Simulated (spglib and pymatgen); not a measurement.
MgAg₂(PS₃)₂: one structure

Input:

```
CELL_PARAMETERS angstrom
      3.20245    -5.50957     0.00000
      3.20245     5.50957     0.00000
     -1.98254     0.00000    13.56131
ATOMIC_POSITIONS crystal
  Mg 0.57706 0.42294 0.75000
  Mg 0.42294 0.57706 0.25000
  Ag 0.96475 0.14359 0.90022
  Ag 0.03525 0.85641 0.09978
  Ag 0.85641 0.03525 0.59978
  Ag 0.14359 0.96475 0.40022
  P  0.78416 0.27712 0.33367
  P  0.21584 0.72288 0.66633
  P  0.72288 0.21584 0.16633
  P  0.27712 0.78416 0.83367
  S  0.52402 0.34886 0.37854
  S  0.47598 0.65114 0.62146
  S  0.65114 0.47598 0.12146
  S  0.34886 0.52402 0.87854
  S  0.95952 0.74440 0.87970
  S  0.04048 0.25560 0.12030
  S  0.25560 0.04048 0.62030
  S  0.74440 0.95952 0.37970
  S  0.87042 0.43592 0.62517
  S  0.12958 0.56408 0.37483
  S  0.56408 0.12958 0.87483
  S  0.43592 0.87042 0.12517
```

Problem. Reduce this cell to its standard setting and name the space group.

Solution. Monoclinic, point group 2/m, Pearson symbol mS44; the primitive cell holds 22 atoms. Sites, in one of the equivalent choices of origin:

Space group C2/c (No. 15); a = 6.405 Å, b = 11.019 Å, c = 13.705 Å, α = 90.00°, β = 98.32°, γ = 90.00°

```tsv
atom	site	symmetry	x	y	z
Mg	4e	2	0.0000	0.5771	0.2500
Ag	8f	1	0.4458	0.4106	0.0998
P	8f	1	0.0306	0.2465	0.3337
S	8f	1	0.0636	0.4124	0.1215
S	8f	1	0.1480	0.1076	0.1203
S	8f	1	0.3468	0.2172	0.3748
```

The structure is the DFT-relaxed one (GGA, GGA+U or r2SCAN) of Materials Project entry mp-1222065. Worked out with spglib and pymatgen to 0.01 Å.
